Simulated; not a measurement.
The gradient vanishes at this geometry of Al(Me)2(OH2).

```xyz
12

Al     0.2966     0.7601     0.5012
C      1.6150     0.0778    -0.8206
H      1.2426    -0.8044    -1.3586
H      2.5366    -0.2299    -0.3152
H      1.9091     0.8280    -1.5623
C     -0.7178    -0.5815     1.5603
H     -1.0222    -1.4442     0.9522
H     -1.6141    -0.1677     2.0343
H     -0.0966    -0.9748     2.3720
O     -1.2167     1.0948    -0.8879
H     -0.9327     0.8746    -1.7829
H     -2.0001     0.5673    -0.6924
```
Charge 0, spin multiplicity 2.

A frequency calculation with PBE0/def2-TZVP, unrestricted as run follows. What does it show?

Minimum. Modes (cm⁻¹): 55, 109, 112, 145, 146, 184, 310, 403, 485, 545, 569, 616 (the lowest ones). No other multiplicity that converged ends lower. At this point <S²> = 0.75.
